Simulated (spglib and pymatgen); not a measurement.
## CdGe(BiO3)2 structure problem

An unreduced description of a crystal follows.

```cif
data_Bi8Cd4Ge4O24
_chemical_formula_sum 'Bi8 Cd4 Ge4 O24'
_space_group_name_H-M_alt 'P 1'
_space_group_IT_number 1
_cell_length_a 23.88436
_cell_length_b 10.36484
_cell_length_c 11.83032
_cell_angle_alpha 28.822
_cell_angle_beta 150.680
_cell_angle_gamma 149.744
loop_
_space_group_symop_operation_xyz
  'x, y, z'
loop_
_atom_site_label
_atom_site_type_symbol
_atom_site_fract_x
_atom_site_fract_y
_atom_site_fract_z
_atom_site_occupancy
Bi1 Bi 0.42132 0.35466 0.08079 1
Bi2 Bi 0.92892 0.71906 0.01669 1
Bi3 Bi 0.90432 0.90486 0.49209 1
Bi4 Bi 0.41192 0.12586 0.57139 1
Bi5 Bi 0.92132 0.42726 0.50819 1
Bi6 Bi 0.40432 0.83406 0.06289 1
Bi7 Bi 0.91192 0.19846 0.99879 1
Bi8 Bi 0.42892 0.64826 0.58749 1
Cd1 Cd 0.66482 0.63816 0.78839 1
Cd2 Cd 0.16842 0.91416 0.79199 1
Cd3 Cd 0.66842 0.91496 0.29119 1
Cd4 Cd 0.16482 0.63896 0.28759 1
Ge1 Ge 0.66482 0.36746 0.29269 1
Ge2 Ge 0.16482 0.37686 0.78329 1
Ge3 Ge 0.16842 0.17626 0.29629 1
Ge4 Ge 0.66842 0.18566 0.78689 1
O1 O 0.81172 0.94006 0.69659 1
O2 O 0.58632 0.97716 0.43539 1
O3 O 0.02152 0.08966 0.40639 1
O4 O 0.74692 0.57596 0.64419 1
O5 O 0.08632 0.42896 0.48359 1
O6 O 0.52152 0.61306 0.38299 1
O7 O 0.59202 0.99816 0.92219 1
O8 O 0.31352 0.90696 0.17519 1
O9 O 0.28782 0.32476 0.28679 1
O10 O 0.78782 0.07636 0.03519 1
O11 O 0.78972 0.46856 0.53669 1
O12 O 0.74122 0.55496 0.15739 1
O13 O 0.24122 0.14096 0.07139 1
O14 O 0.31172 0.46346 0.67319 1
O15 O 0.28972 0.71616 0.78909 1
O16 O 0.54542 0.47676 0.04439 1
O17 O 0.51972 0.16916 0.88139 1
O18 O 0.01972 0.64616 0.90439 1
O19 O 0.04352 0.83696 0.29049 1
O20 O 0.04542 0.22836 0.79279 1
O21 O 0.54352 0.08456 0.54289 1
O22 O 0.81352 0.38396 0.19819 1
O23 O 0.09202 0.41216 0.00819 1
O24 O 0.24692 0.12416 0.59599 1
```

### Question
What is the symmetry of this crystal? Give space group, standard cell and sites.

### Answer
Monoclinic, point group 2/m, Pearson symbol mP40; the primitive cell holds 40 atoms. Sites, in one of the equivalent choices of origin:

Space group P2₁/c (No. 14); a = 10.3648 Å, b = 5.7032 Å, c = 14.7544 Å, α = γ = 90.00°, β = 134.09°

| atom | site | symmetry | x | y | z |
|---|---|---|---|---|---|
| Cd | 4e | 1 | 0.1120 | 0.2504 | 0.4982 |
| Ge | 4e | 1 | 0.6544 | 0.2547 | 0.0018 |
| Bi | 4e | 1 | 0.1571 | 0.2854 | 0.2623 |
| Bi | 4e | 1 | 0.6356 | 0.2863 | 0.2453 |
| O | 4e | 1 | 0.1752 | 0.4883 | 0.1451 |
| O | 4e | 1 | 0.3214 | 0.9570 | 0.0746 |
| O | 4e | 1 | 0.4342 | 0.1262 | 0.3769 |
| O | 4e | 1 | 0.1189 | 0.9885 | 0.1469 |
| O | 4e | 1 | 0.6740 | 0.1258 | 0.1212 |
| O | 4e | 1 | 0.8235 | 0.4759 | 0.0803 |

Structure: Materials Project mp-554740, relaxed with DFT. By spglib and pymatgen, symprec 0.01 Å.
